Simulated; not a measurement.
# What K3SBr (built on the sites of a database entry of K3BrO) distorts into

Wanted: the energy along a soft mode of K3SBr (built on the sites of a database entry of K3BrO) and the structure at the end.

Main program and level: unnamed code; DFT PBEsol, scalar-relativistic, plane waves, PAW.

The structure was built from a prototype and need not be the compound's stable phase.

## Step 1: Set-up

It takes space group Pm-3m (No. 221, cubic). The conventional cell has a = 5.901 Å, b = 5.901 Å, c = 5.901 Å, α = 90.00°, β = 90.00°, γ = 90.00°. Nearest to K lie 2 S at 2.95 Å and 4 Br at 4.17 Å and 8 K at 4.17 Å. Nearest to Br lie 12 K at 4.17 Å. S has 6 K at 2.95 Å nearest. Farther neighbours and most contacts between anions are not listed.

Coordinates:

```cif
data_structure
_symmetry_space_group_name_H-M 'P 1'
_symmetry_Int_Tables_number 1
_cell_length_a 5.9009
_cell_length_b 5.9009
_cell_length_c 5.9009
_cell_angle_alpha 90.000
_cell_angle_beta 90.000
_cell_angle_gamma 90.000
_cell_volume 205.47
loop_
_atom_site_label
_atom_site_type_symbol
_atom_site_fract_x
_atom_site_fract_y
_atom_site_fract_z
_atom_site_occupancy
K1 K 0.00000 0.00000 0.50000 1
K2 K 0.00000 0.50000 0.00000 1
K3 K 0.50000 0.00000 0.00000 1
Br4 Br 0.50000 0.50000 0.50000 1
S5 S 0.00000 0.00000 0.00000 1
```

## Step 2: Response at finite wavevector

The cell comes from relaxations at this level that are not shown. Stability and thermal properties need the whole zone. Linear response on a 2×2×2 q mesh gives force constants as far as a supercell of that size would, and the tensors from the zone-centre run are typed in so that the long-range dipole term is interpolated apart.

The input, input.yaml:

```yaml
crystal:
  lattice:
    - [5.9008926545, 0.0, 0.0]
    - [0.0, 5.9008926545, 0.0]
    - [0.0, 0.0, 5.9008926545]
  atoms:
    - { symbol: K, position: [0.0, 0.0, 0.5] }
    - { symbol: K, position: [0.0, 0.5, 0.0] }
    - { symbol: K, position: [0.5, 0.0, 0.0] }
    - { symbol: Br, position: [0.5, 0.5, 0.5] }
    - { symbol: S, position: [0.0, 0.0, 0.0] }
kpoints:
  mp_grid: { grid: [4, 4, 4] }
hamiltonian:
  xc: pbesol
scf:
  occupations: { method: fixed }
output:
  eigenvalues: true
phonons:
  method: dfpt
  qmesh: [2, 2, 2]
  temperatures: { t_max: 1000, t_step: 50 }
  qpath:
    path:
      - [[0.0, 0.0, 0.0], [0.0, 0.5, 0.0], [0.5, 0.5, 0.0], [0.0, 0.0, 0.0], [0.5, 0.5, 0.5], [0.0, 0.5, 0.0]]
      - [[0.5, 0.5, 0.5], [0.5, 0.5, 0.0]]
    npoints: 10
  non_analytic_term:
    high_frequency_dielectric_tensor: [[2.7269, 0.0, 0.0], [0.0, 2.7269, 0.0], [0.0, 0.0, 2.7269]]
    born_effective_charges:
      - { species: K, tensor: [[1.0038, 0.0, 0.0], [0.0, 1.0038, 0.0], [0.0, 0.0, 1.277]] }
      - { species: K, tensor: [[1.0038, 0.0, 0.0], [0.0, 1.277, 0.0], [0.0, 0.0, 1.0038]] }
      - { species: K, tensor: [[1.277, 0.0, 0.0], [0.0, 1.0038, 0.0], [0.0, 0.0, 1.0038]] }
      - { species: Br, tensor: [[-1.3179, 0.0, 0.0], [0.0, -1.3179, 0.0], [0.0, 0.0, -1.3179]] }
      - { species: S, tensor: [[-1.9668, 0.0, 0.0], [0.0, -1.9668, 0.0], [0.0, 0.0, -1.9668]] }
    source: "zone-centre run at this cell"
```

Command:

```
dft run input.yaml --threads 8 --pin off --max-ram 14336MiB --backend cpu --events-out ev --progress --plain --runs-dir out
```

Numbers of over 12 decimals in the logs are rounded to 6 here.

The program printed:

```text
Engine: dft, aarch64-unknown-linux-gnu
Pseudopotentials: kind: paw
Pseudopotential: K, paw, valence charge 9, recommended cutoff 420 eV (normal), K.paw
Pseudopotential: Br, paw, valence charge 7, recommended cutoff 420 eV (normal), Br.paw
Pseudopotential: S, paw, valence charge 6, recommended cutoff 420 eV (normal), S.paw
Functional definition: PBEsol
  exchange = pbesol_x
  correlation = pbesol_c
Crystal: 5 atoms, lattice volume = 205.472 Å³
Basis set: ecut = 420 eV, 3959 PW (Γ), exchange–correlation on 80×80×80 points (8 copies of the dense FFT grid, shifted against one another)
Bands: 25, of which v1, the nominal top of the filled ones, is band 20 counted from 1 (19 counted from 0)
Symmetry: 48 space group operations
k-points: 10 of 64
Non-local potential: K, projectors of the file, l = 0: 3, l = 1: 2, l = 2: 2
Non-local potential: Br, projectors of the file, l = 0: 2, l = 1: 2, l = 2: 2
Non-local potential: S, projectors of the file, l = 0: 2, l = 1: 2, l = 2: 2
PAW form: soft (Blöchl's): semilocal exchange-correlation on the pseudo side does not see the compensation charge
PAW frozen core: K, regenerated for the run's functional, and the local potential with it (the file was generated under x = pbe(κ = 0.804, μ = 0.219515), c = pbe(β = 0.066725))
PAW frozen core: Br, regenerated for the run's functional, and the local potential with it (the file was generated under x = pbe(κ = 0.804, μ = 0.219515), c = pbe(β = 0.066725))
PAW frozen core: S, regenerated for the run's functional, and the local potential with it (the file was generated under x = pbe(κ = 0.804, μ = 0.219515), c = pbe(β = 0.066725))
PAW one-centre angular grid: K, 110 points (default); XC on 64 Gauss nodes
PAW one-centre angular grid: Br, 110 points (default); XC on 64 Gauss nodes
PAW one-centre angular grid: S, 110 points (default); XC on 64 Gauss nodes
Initial density: superposition of atomic densities (neutral atoms: chi_scale 0, normalization atom), corrected by the library's trained network
Initial wavefunctions: pseudopotential atomic-orbital guess
Functional: x = pbesol(κ = 0.804, μ = 0.123457), c = pbesol(β = 0.046)
SCF iter   1: F=—  HF=-8175.438352 eV  |F-HF|=—  |Δ(HF+E_count)|=         —  Δρ=2.37e-3  dr2=2.48e-2  ethr=1.77e-3  ⟨swp⟩=5.1  Hψ=1076  notcnv=0  defer=22
preconditioner: auto → Resta (q_TF=auto, 2.077 Å⁻¹)  ε∞=2.3  [insulator: Δε(μ)=1.584 eV  Ē_g=13.117 eV  n_scr=26 (ndim 8)  ℏωp=15.1 eV  f_vac=0.149  ε∞_Penn≈2.3]
SCF iter   2: F=—  HF=-8175.429921 eV  |F-HF|=—  |Δ(HF+E_count)|=   8.43e-3  Δρ=7.52e-4  dr2=1.28e-3  ethr=6.21e-5  ⟨swp⟩=2.4  Hψ=434  notcnv=0  defer=26
SCF iter   3: F=—  HF=-8175.429671 eV  |F-HF|=—  |Δ(HF+E_count)|=   2.50e-4  Δρ=3.28e-4  dr2=3.35e-4  ethr=3.21e-6  ⟨swp⟩=2.5  Hψ=410  notcnv=0  defer=26
SCF iter   4: F=—  HF=-8175.429678 eV  |F-HF|=—  |Δ(HF+E_count)|=   7.39e-6  Δρ=6.97e-5  dr2=1.78e-5  ethr=8.38e-7  ⟨swp⟩=3.0  Hψ=406  notcnv=0  defer=26
SCF iter   5: F=—  HF=-8175.429694 eV  |F-HF|=—  |Δ(HF+E_count)|=   1.53e-5  Δρ=2.14e-5  dr2=1.75e-6  ethr=4.45e-8  ⟨swp⟩=2.0  Hψ=310  notcnv=0  defer=18
SCF iter   6: F=—  HF=-8175.429697 eV  |F-HF|=—  |Δ(HF+E_count)|=   3.20e-6  Δρ=6.71e-6  dr2=1.35e-7  ethr=4.38e-9  ⟨swp⟩=2.0  Hψ=411  notcnv=0  defer=12
SCF iter   7: F=—  HF=-8175.429697 eV  |F-HF|=—  |Δ(HF+E_count)|=   2.13e-7  Δρ=1.46e-6  dr2=7.86e-9  ethr=3.37e-10  ⟨swp⟩=2.0  Hψ=411  notcnv=0  defer=12
SCF iter   8: F=—  HF=-8175.429697 eV  |F-HF|=—  |Δ(HF+E_count)|=   3.15e-8  Δρ=2.20e-7  dr2=1.50e-10  ethr=1.96e-11  ⟨swp⟩=2.0  Hψ=408  notcnv=0  defer=12
SCF iter   9: F=-8175.429697 eV  HF=-8175.429697 eV  |F-HF|=3.64e-12  |Δ(HF+E_count)|=  7.55e-10  Δρ=4.17e-8  dr2=4.73e-12  ethr=1.00e-12  ⟨swp⟩=12.2  Hψ=1953  notcnv=0
SCF 1 converged in 9 iterations: F = -8175.429697 eV  dr2 = 4.73e-12
  greatest PAW one-centre occupation: 0.987 electrons in one spin orbital (limit 2), on the K atom at site 1 (counted from 0), in its partial waves of l = 0
NSCF: frozen V_eff on 10 k-points
NSCF: frozen V_eff on 27 k-points
DFPT response loops at q = (0, 0, 0) (fractional): preconditioner auto → Resta (q_TF=auto, 2.077 Å⁻¹)  ε∞=5.9 (no band partly filled); β = 1.00, the filter's whole step (`scf.mixing.beta` (0.50) is not read by the response loops at its default; to damp them type it under 1.00, their step now; it binds the ground state too); Broyden in place of MSR1
NSCF: frozen V_eff on 54 k-points
DFPT response loops at q = (0, 0, -0.5) (fractional): mixed as the last ones told, above
NSCF: frozen V_eff on 54 k-points
DFPT response loops at q = (0, -0.5, -0.5) (fractional): mixed as the last ones told, above
NSCF: frozen V_eff on 54 k-points
DFPT response loops at q = (-0.5, -0.5, -0.5) (fractional): mixed as the last ones told, above
SCF converged after 9 iterations
Free energy (F): -8175.429697 eV
Harris-Foulkes:  -8175.429697 eV  (|F-HF|=3.64e-12)
Internal energy: -8175.429697 eV  (E = F + TS)
E sigma→0 (E₀):  -8175.429697 eV
Fermi energy:    1.807264 eV
--- Per-component energies (eV) ---
  E_band       = -400.463691
  E_kinetic    = 1002.622990
  E_local      = -2479.517375  (includes V_loc(G=0)·N_el)
  E_nonlocal   = 139.545910
  E_hartree    = 862.455820
  E_xc         = -758.884508
  E_vxc        = -683.191474  (∫ρ·V_xc dr)
  E_paw        = -5072.440093  (= ΣΔE_a)
  E_vpaw       = -104.835383  (= ΣTr[D̂ρ^β])
  E_aug_tail   = -0.000009  (compensation charges beyond the density's cutoff)
  E_ewald      = -1869.690307
  E_core_change = 0.477875  (= ΣΔE_core)
  E_smearing   = -0.000000  (= −TS)
  E_closure    = 0.000000  (closes the sum)
  Σ components = -8175.429697   (vs F -8175.429697, Δ=0.00e0)
--- Band table (eV; the first three rows and the last of 10) ---
  k-point 0: bands = [... 16 lower, -0.0467, 1.8073, 1.8073, 1.8073, 3.5138, 5.7067, 5.7067, 6.5403, ... 1 higher]
  k-point 1: bands = [... 16 lower, -0.0476, 1.3665, 1.7559, 1.7559, 4.0684, 5.8735, 6.0039, 6.7034, ... 1 higher]
  k-point 2: bands = [... 16 lower, -0.0484, 1.0031, 1.7066, 1.7066, 4.9366, 5.4884, 6.4611, 6.9427, ... 1 higher]
  k-point 9: bands = [... 16 lower, -0.1471, 0.9070, 0.9070, 0.9070, 6.4297, 6.5257, 6.5257, 6.5257, ... 1 higher]
--- Phonons (Γ-DFPT): 4 representative perturbations + reference (Σ response iterations 12) ---
  ASR residual: 9.324e-5 → 0.000e0 eV/Å²; symmetrization residual: 3.785e-6 eV/Å²
  ASR residual per site (eV/Å²): 3.13e-5 3.13e-5 3.13e-5 9.32e-5 9.14e-5
  Γ frequencies (cm⁻¹): -50.90 -50.90 -50.90 -32.37 -32.37 -32.37 0.00 0.00 0.00 88.35 88.35 88.35 241.94 241.94 241.94
--- Phonons (arbitrary-q DFPT): 4 irreducible q on the 2×2×2 mesh ---
  q = [0.0000, 0.0000, 0.0000] (star 1, of the zone-centre solve; hermiticity 1.67e-6, symmetrization 8.77e-13): -50.90 -50.90 -50.90 -32.37 -32.37 -32.37 -0.00 -0.00 0.00 88.35 88.35 88.35 241.94 241.94 241.94
  q = [0.0000, 0.0000, -0.5000] (star 3, 9 solved perturbations in 216 linear systems a pass and spin channel, the states on 27 of 64 k-point pairs; hermiticity 1.68e-6, symmetrization 6.90e-7): -46.13 -46.13 -31.21 -31.21 -17.61 37.07 37.07 37.32 70.02 79.07 79.07 193.10 216.86 242.12 242.12
  q = [0.0000, -0.5000, -0.5000] (star 3, 9 solved perturbations in 216 linear systems a pass and spin channel, the states on 27 of 64 k-point pairs; hermiticity 1.87e-6, symmetrization 3.56e-7): -58.92 -52.51 -52.51 -24.46 -7.58 -7.58 56.26 56.26 72.43 90.25 170.46 204.59 206.07 206.07 242.28
  q = [-0.5000, -0.5000, -0.5000] (star 1, 4 solved perturbations in 81 linear systems a pass and spin channel, the states on 27 of 64 k-point pairs; hermiticity 1.30e-6, symmetrization 6.56e-7): -59.21 -59.21 -59.21 -49.85 -49.85 -49.85 82.86 82.86 82.86 170.34 170.34 205.89 205.89 205.89 211.11
  sum rule: each row above includes the acoustic sum rule's correction from the zone centre's row sums; it moved no ω² by more than (0.88 cm⁻¹)²
  mesh force constants: q→R imaginary residual 4.04e-18; ASR residual 9.324e-5 → 0.000e0 eV/Å²; symmetrization residual 2.442e-15 eV/Å²
  interpolated dispersion: 63 rows × 15 modes
  density of states and harmonic sums: on the 12×12×12 q-mesh, interpolated from the force constants of a 2×2×2 supercell (with the dipole–dipole term of supplied tensors)
  largest difference from the sums on the solved wave vectors: F 1.62e-1 eV, S 2.17e-4 and C_V 5.49e-5 eV/K
  zero-point energy: 0.079822 eV/cell   skipped modes (ω ≤ 0): 456, of them read as no rigid motion or as one in doubt: 453 (5.361e0 modes/cell left out, lowest -59.21 cm⁻¹)   left out of the sums: 3.57e-1 of the cell's modes: C_V's classical limit lies that fraction below 3 k_B per atom; for a crystal, a wire or a layer, F and S can be off by more, and a phonons.interpolated_qmesh denser along its periods is the remedy for the sampling
```

It took 40 s on 8 threads of Arm Neoverse V2, shared host; peak memory 1 GiB.

In the SCF lines HF is the Harris–Foulkes energy and dr2 the Hartree energy of the density residual, in eV; the loop may stop once dr2 is under the threshold and the program's other checks hold. Hψ counts applications of the Hamiltonian.

Numbers from this step:

```
gap on the k-mesh                                       : 1.707 eV
volume per atom                                         : 41.09 Å³
sum-rule residual before enforcement                    : 9.32e-5 eV/Å²
lowest frequency on the path                            : -59.21 cm⁻¹
point group                                             : m-3m
highest frequency on the path or at a solved wavevector : 269.6 cm⁻¹
highest optical mode at the zone centre (no LO-TO term) : 241.9 cm⁻¹
lowest optical zone-centre mode                         : -50.9 cm⁻¹
lowest mode on the q mesh (acoustic modes at Γ apart)   : -59.21 cm⁻¹
```

Frequencies (cm⁻¹) solved at each irreducible wavevector; negative means imaginary. Frequencies by wavevector, by row:

| q in reciprocal lattice units | star | mode 1 | mode 2 | mode 3 | mode 4 | mode 13 | mode 14 | mode 15 |
| --- | --- | --- | --- | --- | --- | --- | --- | --- |
| 0 0 0 | 1 | -50.9 | -50.9 | -50.9 | -32.4 | 241.9 | 241.9 | 241.9 |
| 0 0 -0.5 | 3 | -46.1 | -46.1 | -31.2 | -31.2 | 216.9 | 242.1 | 242.1 |
| 0 -0.5 -0.5 | 3 | -58.9 | -52.5 | -52.5 | -24.5 | 206.1 | 206.1 | 242.3 |
| -0.5 -0.5 -0.5 | 1 | -59.2 | -59.2 | -59.2 | -49.9 | 205.9 | 205.9 | 211.1 |

Interpolated from a 2×2×2 q mesh, with the LO-TO term (at Γ the limit along the path; where Γ stands inside the path, tables give the limit on arrival). Phonon branches along the path, in cm⁻¹:

| point | branch 1 | branch 2 | branch 3 | branch 4 | branch 12 | branch 13 | branch 14 | branch 15 |
| --- | --- | --- | --- | --- | --- | --- | --- | --- |
| Γ | -51 | -51 | -32 | -32 | 101 | 242 | 242 | 270 |
| halfway | -49 | -49 | -30 | -30 | 135 | 242 | 242 | 254 |
| X | -46 | -46 | -31 | -31 | 193 | 217 | 242 | 242 |
| halfway | -55 | -43 | -43 | -40 | 188 | 211 | 237 | 242 |
| M | -59 | -52 | -52 | -24 | 205 | 206 | 206 | 242 |
| halfway | -54 | -45 | -43 | -31 | 136 | 228 | 242 | 252 |
| Γ | -51 | -51 | -32 | -32 | 101 | 242 | 242 | 270 |
| halfway | -51 | -51 | -49 | -35 | 138 | 228 | 228 | 252 |
| R | -59 | -59 | -59 | -50 | 206 | 206 | 206 | 211 |
| halfway | -54 | -52 | -44 | -44 | 186 | 208 | 229 | 242 |
| X | -46 | -46 | -31 | -31 | 193 | 217 | 242 | 242 |
| jump to R | -59 | -59 | -59 | -50 | 206 | 206 | 206 | 211 |
| halfway | -59 | -54 | -54 | -44 | 199 | 206 | 206 | 236 |
| M | -59 | -52 | -52 | -24 | 205 | 206 | 206 | 242 |

Symmetry leaves 4 wavevectors to solve. The lowest mode among them, the acoustic zeros apart, lies at q = (-0.5, -0.5, -0.5) and is imaginary, 59.2i cm⁻¹, so the energy falls along it.

## Step 3: The mode frozen in, largest atomic shift 0 Å

The mode followed lies at q = (-0.5, -0.5, -0.5) with frequency 59.2i cm⁻¹ and is 3-fold degenerate, the softest among the wavevectors solved. At small amplitude the distorted cell has space group no. 74 by a symmetry search on the positions. The undistorted cell that holds it gives the zero of energy on the same k mesh.

System of this step: K3SBr (built on the sites of a database entry of K3BrO). It takes space group Pm-3m (No. 221, cubic). Conventional cell: a = 5.901 Å, b = 5.901 Å, c = 5.901 Å, α = 90.00°, β = 90.00°, γ = 90.00°. K has 2 S at 2.95 Å and 8 K at 4.17 Å and 4 Br at 4.17 Å nearest. Nearest to Br lie 12 K at 4.17 Å. Nearest to S lie 6 K at 2.95 Å. Farther neighbours and most contacts between anions are not listed.

The input, input.yaml:

```yaml
crystal:
  lattice:
    - [5.9008926545, 5.9008926545, 0.0]
    - [5.9008926545, 0.0, 5.9008926545]
    - [5.9008926545, 0.0, -5.9008926545]
  atoms:
    - { symbol: K, position: [0.0, 0.25, 0.75] }
    - { symbol: K, position: [0.0, 0.75, 0.25] }
    - { symbol: K, position: [0.5, 0.75, 0.75] }
    - { symbol: K, position: [0.5, 0.25, 0.25] }
    - { symbol: K, position: [0.0, 0.75, 0.75] }
    - { symbol: K, position: [0.0, 0.25, 0.25] }
    - { symbol: Br, position: [0.5, 0.25, 0.75] }
    - { symbol: Br, position: [0.5, 0.75, 0.25] }
    - { symbol: S, position: [0.0, 0.5, 0.5] }
    - { symbol: S, position: [0.0, 0.0, 0.0] }
kpoints:
  mp_grid: { grid: [4, 4, 4] }
hamiltonian:
  xc: pbesol
scf:
  occupations: { method: gaussian, width: 0.02 }
output:
  forces: true
  stress: true
  eigenvalues: true
```

The program printed:

```text
[...]
Crystal: 10 atoms, lattice volume = 410.944 Å³
Basis set: ecut = 420 eV, 7991 PW (Γ), exchange–correlation on 120×120×120 points (8 copies of the dense FFT grid, shifted against one another)
Bands: 50, of which v1, the nominal top of the filled ones, is band 40 counted from 1 (39 counted from 0)
Symmetry: 96 space group operations
[...]
k-points: 8 of 64
[...]
k-point 0: bands = [... 36 lower, 0.9060, 1.8062, 1.8062, 1.8062, 3.5138, 5.7067, 5.7067, 6.4297, ... 5 higher]
  k-point 1: bands = [... 36 lower, 1.0603, 1.6103, 1.6655, 1.6655, 3.9475, 5.8166, 5.9253, 5.9253, ... 5 higher]
  k-point 2: bands = [... 36 lower, 1.3443, 1.3443, 1.3443, 1.3443, 4.8422, 4.8422, 6.4011, 6.4011, ... 5 higher]
  k-point 7: bands = [... 36 lower, 1.3616, 1.3616, 1.6744, 1.6744, 5.1953, 5.1953, 5.7169, 5.7169, ... 5 higher]
[key lines of the parts left out:]
SCF converged after 7 iterations
Free energy (F): -16350.860628 eV
Fermi energy:    2.660113 eV
P = ⅓ Tr σ = 0.0062 GPa (0.062 kbar)
```

Elapsed: 1.4 s, on 8 threads; peak memory 1.1 GiB.

Numbers from this step:

```yaml
pressure: 0.006159 GPa
gap_on_the_k_mesh: 1.708 eV
energy_from_the_undistorted_cell: 0 meV/atom
```

At this level the gap is 1.71 eV on the k-mesh of the self-consistent run, which can miss the band edges.

## Step 4: The mode frozen in, largest atomic shift 0.6 Å

The atoms are moved along the unstable eigenvector, the largest shift by 0.6 Å, with the cell fixed.

The input, input.yaml:

```yaml
crystal:
  lattice:
    - [5.9008926545, 5.9008926545, 0.0]
    - [5.9008926545, 0.0, 5.9008926545]
    - [5.9008926545, 0.0, -5.9008926545]
  atoms:
    - { symbol: K, position: [-0.0718982862, 0.3218982862, 0.8218982862] }
    - { symbol: K, position: [0.0718982862, 0.6781017138, 0.1781017138] }
    - { symbol: K, position: [0.5, 0.7859491431, 0.7140508569] }
    - { symbol: K, position: [0.5, 0.2140508569, 0.2859491431] }
    - { symbol: K, position: [0.0, 0.7859491431, 0.7140508569] }
    - { symbol: K, position: [0.0, 0.2140508569, 0.2859491431] }
    - { symbol: Br, position: [0.5, 0.25, 0.75] }
    - { symbol: Br, position: [0.5, 0.75, 0.25] }
    - { symbol: S, position: [0.0, 0.5, 0.5] }
    - { symbol: S, position: [0.0, 0.0, 0.0] }
kpoints:
  mp_grid: { grid: [4, 4, 4] }
hamiltonian:
  xc: pbesol
scf:
  occupations: { method: gaussian, width: 0.02 }
output:
  forces: true
  stress: true
  eigenvalues: true
```

The program printed:

```text
[...]
Crystal: 10 atoms, lattice volume = 410.944 Å³
Basis set: ecut = 420 eV, 7991 PW (Γ), exchange–correlation on 120×120×120 points (8 copies of the dense FFT grid, shifted against one another)
Bands: 50, of which v1, the nominal top of the filled ones, is band 40 counted from 1 (39 counted from 0)
Symmetry: 8 space group operations
[...]
k-points: 18 of 64
[...]
k-point 0: bands = [... 36 lower, 1.0332, 1.7554, 1.8034, 1.8056, 3.5380, 5.7356, 5.7426, 6.4499, ... 5 higher]
  k-point 1: bands = [... 36 lower, 1.1498, 1.6143, 1.6666, 1.6845, 3.9720, 5.8350, 5.9193, 5.9494, ... 5 higher]
  k-point 2: bands = [... 36 lower, 1.3916, 1.4047, 1.4078, 1.4136, 4.8726, 4.8730, 6.2378, 6.3187, ... 5 higher]
  k-point 17: bands = [... 36 lower, 1.4015, 1.4015, 1.7097, 1.7097, 5.2364, 5.2364, 5.7038, 5.7038, ... 5 higher]
[key lines of the parts left out:]
SCF converged after 7 iterations
Free energy (F): -16351.161587 eV
Fermi energy:    2.671836 eV
P = ⅓ Tr σ = -0.3700 GPa (-3.700 kbar)
```

The job ended after 2.6 s (8 threads; peak memory 1.3 GiB; 19 s of CPU time).

This step gave:

```yaml
pressure: -0.3700 GPa
gap_on_the_k_mesh: 1.732 eV
energy_from_the_undistorted_cell: -30.10 meV/atom
```

The energy, extrapolated to zero smearing, is -30.10 meV/atom against the undistorted cell.

The run ends at a pressure of -0.37 GPa, with forces up to 0.18 eV/Å.

## Step 5: Energy along the mode, all amplitudes (two of the runs are shown above)

An imaginary frequency means negative curvature, so the energy should fall and then rise again as anharmonic terms take over.

Numbers from this step:

- depth at the lowest point sampled: 30.10 meV/atom
- largest atomic shift at that point: 0.6 Å

The energy from the parent by largest atomic shift:

| largest atomic shift (Å) | energy from the parent (meV/atom) |
| --- | --- |
| 0.000 | 0 |
| 0.040 | -0.161 |
| 0.080 | -0.643 |
| 0.140 | -1.96 |
| 0.220 | -4.76 |
| 0.320 | -9.81 |
| 0.450 | -18.4 |
| 0.600 | -30.1 |

Displacement at unit largest shift by atom:

| atom | x (Å) | y (Å) | z (Å) | size |
| --- | --- | --- | --- | --- |
| K1 | 0.707 | -0.707 | 0.000 | 1.000 |
| K2 | -0.707 | 0.707 | 0.000 | 1.000 |
| K3 | 0.000 | 0.000 | 0.707 | 0.707 |
| K4 | 0.000 | 0.000 | -0.707 | 0.707 |
| K5 | 0.000 | 0.000 | 0.707 | 0.707 |
| K6 | 0.000 | 0.000 | -0.707 | 0.707 |
| Br7 | 0.000 | 0.000 | 0.000 | 0.000 |
| Br8 | 0.000 | 0.000 | 0.000 | 0.000 |
| S9 | 0.000 | 0.000 | 0.000 | 0.000 |
| S10 | 0.000 | 0.000 | 0.000 | 0.000 |

The lowest of the steps tried is the last one, at 0.6 Å, 30.1 meV/atom below the parent; the bottom of the well need not coincide with a step.

[end of part 1 of 2]

[Logs are printed without paths, hosts, clocks, repeated set-up lines and the standing remarks that a program may print on its own settings, such as how far it seeks lower states.]

[Hosts, paths, dates, database ids (printed as entryN), source tags and the programs' standing remarks are cut or masked in the printed files.]
